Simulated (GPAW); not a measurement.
**1T-PdSeTe monolayer in an electric field**

How does 1T-PdSeTe monolayer screen a perpendicular field?

Program: GPAW 26.7.0. Level of theory: GPAW, PAW setups; layer in a repeated cell with vacuum, relaxation of atoms and in-plane cell, in the first sound run; inputs show where later runs differ. Results are calculated unless marked as measured.

Report form: the programs' logs are mostly left out.

## Step 1: Set-up

The cell holds 3 atoms: 1 Te, 1 Pd and 1 Se. Its edges and angles: a = 3.880 Å, b = 3.880 Å, c = 18.461 Å, α = 90.0°, β = 90.0°, γ = 120.0°. Vacuum lies along c.

As a file:

```cif
data_structure
_symmetry_space_group_name_H-M 'P 1'
_symmetry_Int_Tables_number 1
_cell_length_a 3.8800
_cell_length_b 3.8800
_cell_length_c 18.4606
_cell_angle_alpha 90.000
_cell_angle_beta 90.000
_cell_angle_gamma 120.000
_cell_volume 240.68
loop_
_atom_site_label
_atom_site_type_symbol
_atom_site_fract_x
_atom_site_fract_y
_atom_site_fract_z
_atom_site_occupancy
Te1 Te 0.66667 0.33333 0.43336 1
Pd2 Pd 0.00000 0.00000 0.51015 1
Se3 Se 0.33333 0.66667 0.56664 1
```

## Step 2: Relaxing the atoms

Forces are removed first; all later runs use this geometry.

Input file run.py:

```python
import json
import numpy as np
from ase import Atoms
from ase.filters import FrechetCellFilter
from ase.optimize import BFGS
from gpaw import GPAW, PW

slab = Atoms(
    ['Te', 'Pd', 'Se'],
    positions=[
        [1.94000, 1.12006, 8.00000],
        [0.00000, 0.00000, 9.41763],
        [-0.00000, 2.24012, 10.46056]],
    cell=[[3.88, 0.0, 0.0], [-1.94, 3.36018, 0.0], [0.0, 0.0, 18.4606]],
    pbc=[True, True, True])

slab.calc = GPAW(mode=PW(600), xc='PBE', kpts={'size': (9, 9, 1), 'gamma': True},
                 occupations={'name': 'fermi-dirac', 'width': 0.05}, nbands='160%',
                 convergence={'density': 1e-05}, maxiter=200,
                 symmetry={'tolerance': 1e-3}, txt='slab.txt')
result = {}
# The in-plane cell is free; stress needs a cell that repeats along all three vectors
path = []
opt = BFGS(FrechetCellFilter(slab, mask=[1, 1, 0, 0, 0, 1]), maxstep=0.2)
opt.attach(lambda: path.append((slab.get_potential_energy(), slab.positions.tolist(), slab.get_forces().tolist())))
result['relaxed'] = bool(opt.run(fmax=0.02, steps=45))
result['path'] = path
result['cell'] = slab.cell.tolist()
print('in-plane lattice', slab.cell.cellpar().round(4)[[0, 1, 5]])
energy = slab.get_potential_energy()
fermi = slab.calc.get_fermi_level()
v = slab.calc.get_electrostatic_potential().mean((0, 1)) - fermi
n = slab.calc.get_pseudo_density().mean((0, 1))
L = slab.cell[2, 2]
z = np.arange(len(v)) * L / len(v)
low, high = slab.positions[:, 2].min(), slab.positions[:, 2].max()
below, above = np.interp([low - 5.8, high + 5.8], z, v)
slopes = [np.interp(x, z, np.gradient(v, z)) for x in (low - 5.8, high + 5.8)]
eps = np.array([[slab.calc.get_eigenvalues(k, s) for k in range(len(slab.calc.get_ibz_k_points()))]
                for s in range(slab.calc.get_number_of_spins())]) - fermi
top, bottom = eps[eps < 0].max(), eps[eps > 0].min()
dipole = slab.get_dipole_moment()[2]
print(f'energy {energy:.4f} eV, Fermi level {fermi:.4f} eV, dipole {dipole:.5f} e A')
print(f'potential 5.8 A off the faces, from the Fermi level: lower {below:.4f} eV, upper {above:.4f} eV')
print(f'slope of the potential there: lower {slopes[0]:.5f}, upper {slopes[1]:.5f} eV/A')
print(f'nearest levels on the mesh: {top:.4f} and {bottom:.4f} eV')
print('magnetic moment', round(slab.get_magnetic_moment(), 3))
result.update(energy=energy, fermi=fermi, dipole=dipole, below=below, above=above, slopes=slopes, edges=[top, bottom],
              z=z.tolist(), v=v.tolist(), n=n.tolist(), positions=slab.positions.tolist(),
              forces=slab.get_forces(apply_constraint=False).tolist(), moments=slab.get_magnetic_moments().tolist())
json.dump(result, open('result.json', 'w'))
```

The run is started by

```bash
> OMP_NUM_THREADS=1 OPENBLAS_NUM_THREADS=1 python run.py
```

Elapsed: 6.7 min, on 1 thread of Arm Neoverse V2, shared host; peak memory 0.38 GiB.

Numbers from this step:

```
dipole along the normal                    : -0.07819 e·Å
levels nearest the Fermi level on the mesh : -0.2034, 0.2578 eV from the Fermi level
```

Electrostatic potential energy of an electron (without an applied field's), less the Fermi level, planar mean against z:

z (Å), electrostatic potential energy of an electron (without an applied field's), less the Fermi level, planar mean (eV) and a bar from the least value:
```
      0.0        4.9 ##############################
      0.5        4.8 ##############################
      1.0        4.8 ##############################
      1.5        4.8 #############################
      2.0        4.8 #############################
      2.5        4.7 #############################
      3.0        4.7 #############################
      3.5        4.7 #############################
      4.0        4.6 #############################
      4.5        4.6 #############################
      5.0        4.6 #############################
      5.5        4.5 #############################
      6.0        4.2 #############################
      6.5        3.4 ############################
      7.0        0.3 #######################
      7.5       -9.1 ###########
      8.0      -16.9 
      8.5       -8.2 ############
      9.0       -8.9 ###########
      9.5      -10.6 #########
     10.0       -6.2 ###############
     10.5      -13.2 #####
     11.0       -5.9 ###############
     11.5        2.3 ##########################
     12.0        4.6 #############################
     12.5        5.1 ##############################
     13.0        5.2 ##############################
     13.5        5.2 ##############################
     14.0        5.1 ##############################
     14.5        5.1 ##############################
     15.0        5.1 ##############################
     15.5        5.0 ##############################
     16.0        5.0 ##############################
     16.5        5.0 ##############################
     17.0        5.0 ##############################
     17.5        4.9 ##############################
     18.0        4.9 ##############################
```

Table of pseudo valence density, planar mean by z:

z (Å), pseudo valence density, planar mean (e/Å³) and a bar:
```
        4       0.00 
        5       0.00 
        6       0.01 
        7       0.15 #####
        8       0.13 #####
        9       0.88 ##############################
       10       0.48 ################
       11       0.28 #########
       12       0.03 #
       13       0.00 
       14       0.00
```

The relaxation lowered the energy of the cell by 0.214 eV (energies extrapolated to zero smearing; the optimiser's log prints free energies). The largest force left on a free atom is 0.018 eV/Å.

## Step 3: The slab's potential

With the geometry fixed, the planar mean of the potential gives the vacuum level on each side.

This step: GPAW, PAW setups; slab in vacuum (GPAW 26.7.0).

The cell differs from the one that the last finished run ended in (c 18.461 → 18.688 Å).

run.py, as its differences from that of step 2:

```diff
@@ -3,4 +3,2 @@
 from ase import Atoms
-from ase.filters import FrechetCellFilter
-from ase.optimize import BFGS
 from gpaw import GPAW, PW
@@ -10,21 +8,14 @@
     positions=[
-        [1.94000, 1.12006, 8.00000],
-        [0.00000, 0.00000, 9.41763],
-        [-0.00000, 2.24012, 10.46056]],
-    cell=[[3.88, 0.0, 0.0], [-1.94, 3.36018, 0.0], [0.0, 0.0, 18.4606]],
-    pbc=[True, True, True])
+        [1.94231, 1.12139, 8.00000],
+        [0.00000, 0.00000, 9.40915],
+        [-0.00000, 2.24279, 10.68769]],
+    cell=[[3.88462, -0.0, 0.0], [-1.94231, 3.36418, 0.0], [0.0, 0.0, 18.6877]],
+    pbc=[True, True, False])
 
-slab.calc = GPAW(mode=PW(600), xc='PBE', kpts={'size': (9, 9, 1), 'gamma': True},
+slab.calc = GPAW(mode=PW(400), xc='PBE', kpts={'size': (9, 9, 1), 'gamma': True},
                  occupations={'name': 'fermi-dirac', 'width': 0.05}, nbands='160%',
                  convergence={'density': 1e-05}, maxiter=200,
+                 poissonsolver={'dipolelayer': 'xy'},
                  symmetry={'tolerance': 1e-3}, txt='slab.txt')
 result = {}
-# The in-plane cell is free; stress needs a cell that repeats along all three vectors
-path = []
-opt = BFGS(FrechetCellFilter(slab, mask=[1, 1, 0, 0, 0, 1]), maxstep=0.2)
-opt.attach(lambda: path.append((slab.get_potential_energy(), slab.positions.tolist(), slab.get_forces().tolist())))
-result['relaxed'] = bool(opt.run(fmax=0.02, steps=45))
-result['path'] = path
-result['cell'] = slab.cell.tolist()
-print('in-plane lattice', slab.cell.cellpar().round(4)[[0, 1, 5]])
 energy = slab.get_potential_energy()
```

Elapsed: 27 s, on 1 thread; peak memory 0.2 GiB.

This step gave:

| Property | Result |
| --- | --- |
| dipole along the normal | -0.05622 e·Å |
| levels nearest the Fermi level on the mesh | -0.2036, 0.2581 eV from the Fermi level |
| upper work function | 5.267 eV |
| lower work function | 4.491 eV |
| upper ionisation energy | 5.471 eV |

The electrostatic potential energy of an electron (without an applied field's), less the Fermi level, planar mean by z:

```csv
z (Å),"electrostatic potential energy of an electron (without an applied field's), less the Fermi level, planar mean (eV)"
0.0,4.88
0.5,4.49
1.0,4.49
1.5,4.49
2.0,4.49
2.5,4.49
3.0,4.49
3.5,4.49
4.0,4.49
4.5,4.49
5.0,4.47
5.5,4.43
6.0,4.25
6.5,3.58
7.0,1.02
7.5,-7.24
8.0,-17.0
8.5,-9.30
9.0,-8.06
9.5,-11.1
10.0,-6.22
10.5,-12.2
11.0,-7.89
11.5,1.66
12.0,4.42
12.5,5.06
13.0,5.22
13.5,5.25
14.0,5.26
14.5,5.27
15.0,5.27
15.5,5.27
16.0,5.27
16.5,5.27
17.0,5.27
17.5,5.27
18.0,5.27
18.5,5.09
```

Pseudo valence density, planar mean against z:

| z (Å) | pseudo valence density, planar mean (e/Å³) |
| --- | --- |
| 4 | 5.2e-5 |
| 5 | 6.6e-4 |
| 6 | 0.00951 |
| 7 | 0.127 |
| 8 | 0.124 |
| 9 | 0.747 |
| 10 | 0.516 |
| 11 | 0.278 |
| 12 | 0.0408 |
| 13 | 0.00222 |
| 14 | 1.4e-4 |

The layer is gapped, so the Fermi level lies somewhere inside the gap, set by smearing and numerics, and these work functions are no property of the material; the band edges below the vacuum level are. The potential is flat to 8.1e-5 eV/Å where it is read, so the vacuum is wide enough.

## Step 4: Field on

A uniform field along the normal polarises the slab; the atoms stay fixed, so this is the electronic response alone.

run.py, as its differences from that of step 3:

```diff
@@ -4,2 +4,3 @@
 from gpaw import GPAW, PW
+from gpaw.external import ConstantElectricField
 
@@ -18,2 +19,3 @@
                  poissonsolver={'dipolelayer': 'xy'},
+                 external=ConstantElectricField(-0.2, [0, 0, 1]),
                  symmetry={'tolerance': 1e-3}, txt='slab.txt')
```

Run time: 99 s. Hardware: 1 thread; peak memory 0.3 GiB.

Numbers from this step:

* dipole along the normal: -0.1314 e·Å
* levels nearest the Fermi level on the mesh: -0.2047, 0.2591 eV from the Fermi level
* potential below the slab, the applied field's own ramp left out: 3.946 eV from the Fermi level
* potential above the slab, the applied field's own ramp left out: 5.767 eV from the Fermi level

Table of electrostatic potential energy of an electron (without an applied field's), less the Fermi level, planar mean by z:

z (Å), electrostatic potential energy of an electron (without an applied field's), less the Fermi level, planar mean (eV) and a bar from the least value:
```
        0        4.9 #############################
        1        3.9 ############################
        2        3.9 ############################
        3        3.9 ############################
        4        3.9 ############################
        5        3.9 ############################
        6        3.7 ###########################
        7        0.6 #######################
        8      -17.3 
        9       -8.1 ############
       10       -6.1 ###############
       11       -7.6 #############
       12        4.9 #############################
       13        5.7 ##############################
       14        5.8 ##############################
       15        5.8 ##############################
       16        5.8 ##############################
       17        5.8 ##############################
       18        5.8 ##############################
```

The dipole is now -0.131 e Å, against -0.056 in the run without a field.

## Step 5: Field on

run.py, as its differences from that of step 4:

```diff
@@ -19,3 +19,3 @@
                  poissonsolver={'dipolelayer': 'xy'},
-                 external=ConstantElectricField(-0.2, [0, 0, 1]),
+                 external=ConstantElectricField(-0.1, [0, 0, 1]),
                  symmetry={'tolerance': 1e-3}, txt='slab.txt')
```

The job ended after 99 s (1 thread; peak memory 0.3 GiB).

This step gave:

- dipole along the normal: -0.09371 e·Å
- levels nearest the Fermi level on the mesh: -0.2041, 0.2586 eV from the Fermi level
- potential below the slab, the applied field's own ramp left out: 4.218 eV from the Fermi level
- potential above the slab, the applied field's own ramp left out: 5.516 eV from the Fermi level

Electrostatic potential energy of an electron (without an applied field's), less the Fermi level, planar mean against z:

z (Å), electrostatic potential energy of an electron (without an applied field's), less the Fermi level, planar mean (eV) and a bar from the least value:
```
      0.0        4.9 #############################
      0.5        4.2 ############################
      1.0        4.2 ############################
      1.5        4.2 ############################
      2.0        4.2 ############################
      2.5        4.2 ############################
      3.0        4.2 ############################
      3.5        4.2 ############################
      4.0        4.2 ############################
      4.5        4.2 ############################
      5.0        4.2 ############################
      5.5        4.2 ############################
      6.0        4.0 ############################
      6.5        3.3 ###########################
      7.0        0.8 ########################
      7.5       -7.4 #############
      8.0      -17.2 
      8.5       -9.4 ##########
      9.0       -8.1 ############
      9.5      -11.1 ########
     10.0       -6.2 ###############
     10.5      -12.1 #######
     11.0       -7.7 ############
     11.5        1.9 #########################
     12.0        4.6 #############################
     12.5        5.3 ##############################
     13.0        5.5 ##############################
     13.5        5.5 ##############################
     14.0        5.5 ##############################
     14.5        5.5 ##############################
     15.0        5.5 ##############################
     15.5        5.5 ##############################
     16.0        5.5 ##############################
     16.5        5.5 ##############################
     17.0        5.5 ##############################
     17.5        5.5 ##############################
     18.0        5.5 ##############################
     18.5        5.2 ##############################
```

The dipole is now -0.0937 e Å, against -0.056 in the run without a field.

## Step 6: Field on

run.py, as its differences from that of step 5:

```diff
@@ -19,3 +19,3 @@
                  poissonsolver={'dipolelayer': 'xy'},
-                 external=ConstantElectricField(-0.1, [0, 0, 1]),
+                 external=ConstantElectricField(-0.05, [0, 0, 1]),
                  symmetry={'tolerance': 1e-3}, txt='slab.txt')
```

The job ended after 99 s (1 thread; peak memory 0.3 GiB).

The electrostatic potential energy of an electron (without an applied field's), less the Fermi level, planar mean by z:

```csv
z (Å),"electrostatic potential energy of an electron (without an applied field's), less the Fermi level, planar mean (eV)"
0.0,4.87
0.5,4.35
1.0,4.35
1.5,4.35
2.0,4.35
2.5,4.35
3.0,4.35
3.5,4.35
4.0,4.35
4.5,4.35
5.0,4.34
5.5,4.29
6.0,4.12
6.5,3.45
7.0,0.913
7.5,-7.33
8.0,-17.1
8.5,-9.34
9.0,-8.08
9.5,-11.1
10.0,-6.19
10.5,-12.1
11.0,-7.81
11.5,1.76
12.0,4.53
12.5,5.18
13.0,5.34
13.5,5.38
14.0,5.39
14.5,5.39
15.0,5.39
15.5,5.39
16.0,5.39
16.5,5.39
17.0,5.39
17.5,5.39
18.0,5.39
18.5,5.15
```

## Step 7: In a field

run.py, as its differences from that of step 6:

```diff
@@ -19,3 +19,3 @@
                  poissonsolver={'dipolelayer': 'xy'},
-                 external=ConstantElectricField(-0.05, [0, 0, 1]),
+                 external=ConstantElectricField(0.05, [0, 0, 1]),
                  symmetry={'tolerance': 1e-3}, txt='slab.txt')
```

Elapsed: 99 s, on 1 thread; peak memory 0.3 GiB.

Table of electrostatic potential energy of an electron (without an applied field's), less the Fermi level, planar mean by z:

z (Å), electrostatic potential energy of an electron (without an applied field's), less the Fermi level, planar mean (eV) and a bar from the least value:
```
      0.0        4.9 ##############################
      0.5        4.6 #############################
      1.0        4.6 #############################
      1.5        4.6 #############################
      2.0        4.6 #############################
      2.5        4.6 #############################
      3.0        4.6 #############################
      3.5        4.6 #############################
      4.0        4.6 #############################
      4.5        4.6 #############################
      5.0        4.6 #############################
      5.5        4.6 #############################
      6.0        4.4 #############################
      6.5        3.7 ############################
      7.0        1.1 #########################
      7.5       -7.1 #############
      8.0      -17.0 
      8.5       -9.3 ##########
      9.0       -8.0 ############
      9.5      -11.1 ########
     10.0       -6.3 ###############
     10.5      -12.2 ######
     11.0       -8.0 ############
     11.5        1.6 #########################
     12.0        4.3 #############################
     12.5        4.9 ##############################
     13.0        5.1 ##############################
     13.5        5.1 ##############################
     14.0        5.1 ##############################
     14.5        5.1 ##############################
     15.0        5.1 ##############################
     15.5        5.1 ##############################
     16.0        5.1 ##############################
     16.5        5.1 ##############################
     17.0        5.1 ##############################
     17.5        5.1 ##############################
     18.0        5.1 ##############################
     18.5        5.0 ##############################
```

## Step 8: In a field

run.py, as its differences from that of step 7:

```diff
@@ -19,3 +19,3 @@
                  poissonsolver={'dipolelayer': 'xy'},
-                 external=ConstantElectricField(0.05, [0, 0, 1]),
+                 external=ConstantElectricField(0.1, [0, 0, 1]),
                  symmetry={'tolerance': 1e-3}, txt='slab.txt')
```

It took 1.7 min on 1 thread; peak memory 0.3 GiB.

The electrostatic potential energy of an electron (without an applied field's), less the Fermi level, planar mean by z:

```csv
z (Å),"electrostatic potential energy of an electron (without an applied field's), less the Fermi level, planar mean (eV)"
0.0,4.89
0.5,4.77
1.0,4.77
1.5,4.77
2.0,4.77
2.5,4.77
3.0,4.77
3.5,4.77
4.0,4.77
4.5,4.76
5.0,4.75
5.5,4.70
6.0,4.51
6.5,3.82
7.0,1.24
7.5,-7.06
8.0,-16.9
8.5,-9.21
9.0,-8.03
9.5,-11.1
10.0,-6.29
10.5,-12.3
11.0,-8.05
11.5,1.46
12.0,4.19
12.5,4.83
13.0,4.97
13.5,5.01
14.0,5.02
14.5,5.02
15.0,5.02
15.5,5.02
16.0,5.02
16.5,5.02
17.0,5.02
17.5,5.02
18.0,5.02
18.5,4.96
```

The dipole is now -0.0182 e Å, against -0.056 in the run without a field.

(Part 1 of 2 ends here.)

[Logs are printed without paths, hosts, clocks, repeated set-up lines and the standing remarks that a program may print on its own settings, such as how far it seeks lower states.]

[Hosts, paths, dates, database ids (printed as entryN), source tags and the programs' standing remarks are cut or masked in the printed files.]
